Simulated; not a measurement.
Input for the program: R-PBE/def2-TZVPP on C2H6O2 (SMILES OCCO), a point of a torsion scan.

Input for the program:
```yaml
crystal:
  periodic: [false, false, false]
  atoms:
    - {symbol: O, position_ang: [1.44041934, -0.31717029, 0.65109132]}
    - {symbol: C, position_ang: [0.59150971, 0.64135479, 0.07257773]}
    - {symbol: C, position_ang: [-0.74930720, 0.03990268, -0.37467336]}
    - {symbol: O, position_ang: [-1.59820400, 0.99844444, -0.95317388]}
    - {symbol: H, position_ang: [1.63428723, -0.99922033, -0.00148024]}
    - {symbol: H, position_ang: [0.42201712, 1.39169545, 0.85081217]}
    - {symbol: H, position_ang: [1.07150108, 1.13331655, -0.78544970]}
    - {symbol: H, position_ang: [-0.57983952, -0.71045937, -1.15286125]}
    - {symbol: H, position_ang: [-1.22928328, -0.45193759, 0.48344056]}
    - {symbol: H, position_ang: [-1.79284945, 1.68003948, -0.30032820]}
basis:
  gaussian:
    orbitals: def2-TZVPP
hamiltonian:
  xc: {name: PBE}
scf: {lower_state_search: off}
```

It printed:

```
WARN dft: RAYON_NUM_THREADS=2 ignored (pool sized by the plan → 2); use --threads N
Functional definition: PBE
these checks for a lower state are left out or cut short: stability, starts, cluster_reference, orbital_swaps, neighbouring_geometries, increment
integrals: 0.09 GiB planned
1016 factors; their error is unknown
mean field: 0.83 GiB planned
mean field evaluation 1: about -6249.9201 eV, gradient 7.5e1 eV
mean field evaluation 2: about -6226.9367 eV, gradient 1.3e2 eV
mean field evaluation 4: about -6260.6780 eV, gradient 9.7e0 eV
mean field evaluation 8: about -6260.8555 eV, gradient 2.3e-2 eV
mean field evaluation 16: about -6260.8292 eV, gradient 4.7e-5 eV
mean field -6260.82919711 eV, -230.0812292512 hartree, gradient 1.2e-6 eV, S^2 0.000000; 0 other end points of the search recorded, 0 dependent functions left out
reference -6260.82923482 eV, -230.0812306372 hartree; 17, 17 occupied and 191, 191 virtual orbitals, 1016 factors
Total energy: -6260.82923482 eV, -230.0812306372 hartree
Checks for a lower state left out: stability, starts, cluster_reference, orbital_swaps, neighbouring_geometries, increment
```

The run converged.

Cost: roughly 2.0 core-seconds.
